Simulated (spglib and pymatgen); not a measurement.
**Ba2NdSbO6: a form to analyse**

```yaml
crystal:
  lattice:
    - [0.00000, 4.33971, 4.33971]
    - [4.33971, 0.00000, 4.33971]
    - [4.33971, 4.33971, 0.00000]
  atoms:
    - { symbol: Ba, position: [0.25000, 0.25000, 0.25000] }
    - { symbol: Ba, position: [0.75000, 0.75000, 0.75000] }
    - { symbol: Nd, position: [0.50000, 0.50000, 0.50000] }
    - { symbol: Sb, position: [0.00000, 0.00000, 0.00000] }
    - { symbol: O, position: [0.76763, 0.76763, 0.23237] }
    - { symbol: O, position: [0.23237, 0.23237, 0.76763] }
    - { symbol: O, position: [0.23237, 0.76763, 0.76763] }
    - { symbol: O, position: [0.76763, 0.23237, 0.23237] }
    - { symbol: O, position: [0.76763, 0.23237, 0.76763] }
    - { symbol: O, position: [0.23237, 0.76763, 0.23237] }
```

### Question
Give it as an XYZ file.

### Answer

```xyz
10
Lattice="0.0000 4.3397 4.3397 4.3397 0.0000 4.3397 4.3397 4.3397 0.0000" Properties=species:S:1:pos:R:3 pbc="T T T"
Ba     2.1699     2.1699     2.1699
Ba     6.5096     6.5096     6.5096
Nd     4.3397     4.3397     4.3397
Sb     0.0000     0.0000     0.0000
O      4.3397     4.3397     6.6626
O      4.3397     4.3397     2.0168
O      6.6626     4.3397     4.3397
O      2.0168     4.3397     4.3397
O      4.3397     6.6626     4.3397
O      4.3397     2.0168     4.3397
```

The structure is the DFT-relaxed one (GGA, GGA+U or r2SCAN) of Materials Project entry mp-14292. By spglib and pymatgen, symprec 0.01 Å.
